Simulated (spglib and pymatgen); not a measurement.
# InCl$_{2}$ in Pnna

Space group Pnna (No. 52); a = 7.710 Å, b = 9.921 Å, c = 9.943 Å, α = β = γ = 90.00°

```json
[
 {"atom": "In", "site": "4c", "symmetry": "..2", "x": "0.2500", "y": "0.0000", "z": "0.1862"},
 {"atom": "In", "site": "4d", "symmetry": "2..", "x": "0.6883", "y": "0.2500", "z": "0.2500"},
 {"atom": "Cl", "site": "8e", "symmetry": "1", "x": "0.0006", "y": "0.0474", "z": "0.3194"},
 {"atom": "Cl", "site": "8e", "symmetry": "1", "x": "0.3400", "y": "0.1865", "z": "0.0522"}
]
```

In the conventional cell, repeated periodically, the In atom at (0.2500, 0.0000, 0.1862) of the first cell is removed; no atom relaxes.

Question: What space group results, and how do the sites split?

Answer: Monoclinic, point group 2 (order 2, from 8), Pearson symbol mP23. Geometry alone; nothing is said of energy. Sites in one of the equivalent settings:

Space group P2 (No. 3); a = 7.7104 Å, b = 9.9426 Å, c = 9.9209 Å, α = 90.00°, β = 90.00°, γ = 90.00°

| atom | site | symmetry | x | y | z |
|---|---|---|---|---|---|
| In | 1c | 2 | 0.5000 | 0.1862 | 0.0000 |
| In | 1b | 2 | 0.0000 | 0.6862 | 0.5000 |
| In | 1d | 2 | 0.5000 | 0.3138 | 0.5000 |
| In | 2e | 1 | 0.5617 | 0.7500 | 0.7500 |
| In | 2e | 1 | 0.9383 | 0.2500 | 0.2500 |
| Cl | 2e | 1 | 0.7506 | 0.6806 | 0.0474 |
| Cl | 2e | 1 | 0.2506 | 0.3194 | 0.0474 |
| Cl | 2e | 1 | 0.2494 | 0.8194 | 0.5474 |
| Cl | 2e | 1 | 0.2506 | 0.1806 | 0.4526 |
| Cl | 2e | 1 | 0.0900 | 0.9478 | 0.1865 |
| Cl | 2e | 1 | 0.5900 | 0.0522 | 0.1865 |
| Cl | 2e | 1 | 0.0900 | 0.5522 | 0.3135 |
| Cl | 2e | 1 | 0.5900 | 0.4478 | 0.3135 |

Coordinates from mp-1212122 of the Materials Project (computed, not measured). By spglib and pymatgen, symprec 0.01 Å.
